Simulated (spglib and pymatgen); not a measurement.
**Pr4PClO8 structure problem**

Space group Pmn2₁ (No. 31); a = 13.175 Å, b = 5.927 Å, c = 5.887 Å, α = β = γ = 90.00°

```json
[
 {"atom": "Pr", "site": "4b", "symmetry": "1", "x": "0.1617", "y": "0.0174", "z": "0.0625"},
 {"atom": "Pr", "site": "4b", "symmetry": "1", "x": "0.3320", "y": "0.5136", "z": "0.0333"},
 {"atom": "P", "site": "2a", "symmetry": "m..", "x": "0.0000", "y": "0.5405", "z": "0.0059"},
 {"atom": "Cl", "site": "2a", "symmetry": "m..", "x": "0.0000", "y": "0.0562", "z": "0.4930"},
 {"atom": "O", "site": "4b", "symmetry": "1", "x": "0.2503", "y": "0.2429", "z": "0.7940"},
 {"atom": "O", "site": "4b", "symmetry": "1", "x": "0.2686", "y": "0.2421", "z": "0.3001"},
 {"atom": "O", "site": "2a", "symmetry": "m..", "x": "0.0000", "y": "0.8014", "z": "0.0450"},
 {"atom": "O", "site": "4b", "symmetry": "1", "x": "0.0951", "y": "0.4329", "z": "0.1156"},
 {"atom": "O", "site": "2a", "symmetry": "m..", "x": "0.5000", "y": "0.4997", "z": "0.2434"}
]
```

Primitive lattice vectors (Å):
```
13.1754   0.0000   0.0000
 0.0000   5.9270   0.0000
 0.0000   0.0000   5.8866
```

**Question.** Give the reciprocal lattice vectors (with 2π) and the volume of the Brillouin zone.

**Answer.** rows in 1/Å:
```
0.4769  0.0000  0.0000
0.0000  1.0601  0.0000
0.0000  0.0000  1.0674
```

Zone volume 0.5396 Å⁻³.

**Question.** How many irreducible k-points remain of a Γ-centred 2×4×4 mesh, with time reversal?

**Answer.** 18 of 32.

The structure is the DFT-relaxed one (GGA, GGA+U or r2SCAN) of Materials Project entry mp-1194001. Analysis: spglib and pymatgen, 0.01 Å.
